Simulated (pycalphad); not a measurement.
An equivalent pycalphad script:

```python
from pycalphad import Database, equilibrium, calculate, variables as v
import numpy as np
db = Database('COST507.tdb')
comps = ['SN', 'ZN', 'VA']
phases = ['BCT_A5', 'HCP_ZN', 'LIQUID']
eq = equilibrium(db, comps, phases, {v.X('ZN'): 0.02, v.T: np.arange(650, 299, -10), v.P: 101325, v.N: 1}, output=['HM', 'SM'])
```

All values are pycalphad results on the COST 507 light-alloy database (1999) (1 atm), not direct measurements. The data set is of 1999 and partly superseded. Phase fractions are per mole of atoms.

Results at three of the temperatures:

```
T = 600.00 K, P = 101325 Pa, N = 1 mol of atoms
G = -35587 J/mol, H = 15946 J/mol, S = 85.89 J/(mol K)  (SER reference)
chemical potentials (J/mol): Sn -35476, Zn -41020
phase             fraction      x(Sn)      x(Zn)
LIQUID              1.0000     0.9800     0.0200
```

```
T = 510.00 K, P = 101325 Pa, N = 1 mol of atoms
G = -28062 J/mol, H = 13341 J/mol, S = 81.18 J/(mol K)  (SER reference)
chemical potentials (J/mol): Sn -27996, Zn -31316
phase             fraction      x(Sn)      x(Zn)
LIQUID              1.0000     0.9800     0.0200
```

```
T = 320.00 K, P = 101325 Pa, N = 1 mol of atoms
G = -16342 J/mol, H = 609 J/mol, S = 52.97 J/(mol K)  (SER reference)
chemical potentials (J/mol): Sn -16404, Zn -13342
phase             fraction      x(Sn)      x(Zn)
BCT_A5              0.9818     0.9982     0.0018
HCP_ZN              0.0182    5.2e-06     1.0000
```

Changes of the phase set, refined by bisection:

```
T (°C)       phases above         phases below
------  -----------------  -------------------
226.3              liquid    bct (Sn) + liquid
198.5   bct (Sn) + liquid  bct (Sn) + hcp (Zn)
```

HCP_ZN is hcp (Zn); BCT_A5 is bct (Sn).
